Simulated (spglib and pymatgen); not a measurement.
MgH12(I4O3)2: a form to analyse

```yaml
crystal:
  lattice:
    - [7.73119, 0.00000, 0.00000]
    - [2.04872, 8.89408, 0.00000]
    - [3.68610, 3.52977, 8.23017]
  atoms:
    - { symbol: Mg, position: [0.00000, 0.00000, 0.00000] }
    - { symbol: H, position: [0.90270, 0.69170, 0.23050] }
    - { symbol: H, position: [0.09730, 0.30830, 0.76950] }
    - { symbol: H, position: [0.78910, 0.81270, 0.31580] }
    - { symbol: H, position: [0.21090, 0.18730, 0.68420] }
    - { symbol: H, position: [0.14270, 0.76630, 0.86880] }
    - { symbol: H, position: [0.85730, 0.23370, 0.13120] }
    - { symbol: H, position: [0.28860, 0.76680, 0.94750] }
    - { symbol: H, position: [0.71140, 0.23320, 0.05250] }
    - { symbol: H, position: [0.28380, 0.10090, 0.03980] }
    - { symbol: H, position: [0.71620, 0.89910, 0.96020] }
    - { symbol: H, position: [0.20350, 0.94910, 0.20340] }
    - { symbol: H, position: [0.79650, 0.05090, 0.79660] }
    - { symbol: I, position: [0.03390, 0.35690, 0.26040] }
    - { symbol: I, position: [0.96610, 0.64310, 0.73960] }
    - { symbol: I, position: [0.73930, 0.36430, 0.56870] }
    - { symbol: I, position: [0.26070, 0.63570, 0.43130] }
    - { symbol: I, position: [0.46500, 0.37810, 0.87130] }
    - { symbol: I, position: [0.53500, 0.62190, 0.12870] }
    - { symbol: I, position: [0.63700, 0.89410, 0.57020] }
    - { symbol: I, position: [0.36300, 0.10590, 0.42980] }
    - { symbol: O, position: [0.87020, 0.80740, 0.21130] }
    - { symbol: O, position: [0.12980, 0.19260, 0.78870] }
    - { symbol: O, position: [0.17550, 0.82390, 0.91940] }
    - { symbol: O, position: [0.82450, 0.17610, 0.08060] }
    - { symbol: O, position: [0.19170, 0.01710, 0.09600] }
    - { symbol: O, position: [0.80830, 0.98290, 0.90400] }
```

**Question.** Convert this structure to an XYZ file.

**Answer.** 
```xyz
27
Lattice="7.7312 0.0000 0.0000 2.0487 8.8941 0.0000 3.6861 3.5298 8.2302" Properties=species:S:1:pos:R:3 pbc="T T T"
Mg     0.0000     0.0000     0.0000
H      9.2457     6.9656     1.8971
H      4.2203     5.4582     6.3331
H      8.9297     8.3429     2.5991
H      4.5363     4.0809     5.6311
H      5.8757     9.8822     7.1504
H      7.5904     2.5417     1.0798
H      7.2948    10.1644     7.7981
H      6.1712     2.2594     0.4321
H      2.5475     1.0379     0.3276
H     10.9185    11.3859     7.9026
H      4.2675     9.1593     1.6740
H      9.1985     3.2645     6.5562
I      1.9531     4.0934     2.1431
I     11.5129     8.3304     6.0870
I      8.5583     5.2475     4.6805
I      4.9077     7.1764     3.5497
I      7.5813     6.4383     7.1709
I      5.8847     5.9855     1.0592
I      8.8583     9.9649     4.6928
I      4.6077     2.4590     3.5373
O      9.1607     7.9269     1.7390
O      4.3053     4.4969     6.4911
O      6.4338    10.5731     7.5668
O      7.0322     1.8507     0.6634
O      1.8710     0.4909     0.7901
O     11.5950    11.9329     7.4401
```

The structure is the DFT-relaxed one (GGA, GGA+U or r2SCAN) of Materials Project entry mp-707735. Worked out with spglib and pymatgen to 0.01 Å.
